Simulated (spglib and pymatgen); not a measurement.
The cell below is in an arbitrary setting: basis, origin, orientation and order of atoms are not standard.

```cif
data_In8Na16
_chemical_formula_sum 'In8 Na16'
_space_group_name_H-M_alt 'P 1'
_space_group_IT_number 1
_cell_length_a 14.56329
_cell_length_b 8.15097
_cell_length_c 14.18110
_cell_angle_alpha 125.084
_cell_angle_beta 147.088
_cell_angle_gamma 70.967
loop_
_space_group_symop_operation_xyz
  'x, y, z'
loop_
_atom_site_label
_atom_site_type_symbol
_atom_site_fract_x
_atom_site_fract_y
_atom_site_fract_z
_atom_site_occupancy
In1 In 0.26953 0.55944 0.99828 1
In2 In 0.32739 0.04033 0.15857 1
In3 In 0.75299 0.85889 0.82833 1
In4 In 0.66643 0.02817 0.99761 1
In5 In 0.72429 0.30420 0.95304 1
In6 In 0.24083 0.69793 0.81617 1
In7 In 0.37453 0.90346 0.55230 1
In8 In 0.61929 0.85822 0.29706 1
Na1 Na 0.39413 0.51591 0.30455 1
Na2 Na 0.49885 0.18003 0.12211 1
Na3 Na 0.93089 0.72235 0.13415 1
Na4 Na 0.49497 0.47263 0.61823 1
Na5 Na 0.14933 0.84639 0.14543 1
Na6 Na 0.40655 0.31597 0.85981 1
Na7 Na 0.58727 0.99669 0.54053 1
Na8 Na 0.94715 0.21441 0.48327 1
Na9 Na 0.04667 0.26397 0.08279 1
Na10 Na 0.89321 0.73439 0.67647 1
Na11 Na 0.77169 0.37323 0.64209 1
Na12 Na 0.22213 0.77371 0.59253 1
Na13 Na 0.10061 0.23827 0.38387 1
Na14 Na 0.84449 0.55195 0.34059 1
Na15 Na 0.06293 0.09031 0.76619 1
Na16 Na 0.59969 0.71107 0.01011 1
```

Q: Reduce this cell to its standard setting and name the space group.

A: Orthorhombic, point group 222, Pearson symbol oS48; the primitive cell holds 24 atoms. Sites, in one of the equivalent choices of origin:

Space group C222₁ (No. 20); a = 8.7991 Å, b = 13.7233 Å, c = 11.6045 Å, α = β = γ = 90.00°

```
atom  site  symmetry       x       y       z
----  ----  --------  ------  ------  ------
Na      4b       .2.  0.0000  0.0660  0.7500
Na      4a       2..  0.4096  0.0000  0.0000
Na      8c         1  0.1972  0.3009  0.3300
Na      8c         1  0.2252  0.3776  0.0428
Na      8c         1  0.0877  0.1375  0.0829
In      8c         1  0.4567  0.2128  0.1221
In      8c         1  0.3251  0.0525  0.2755
```

Coordinates from mp-31430 of the Materials Project (computed, not measured). By spglib and pymatgen, symprec 0.01 Å.
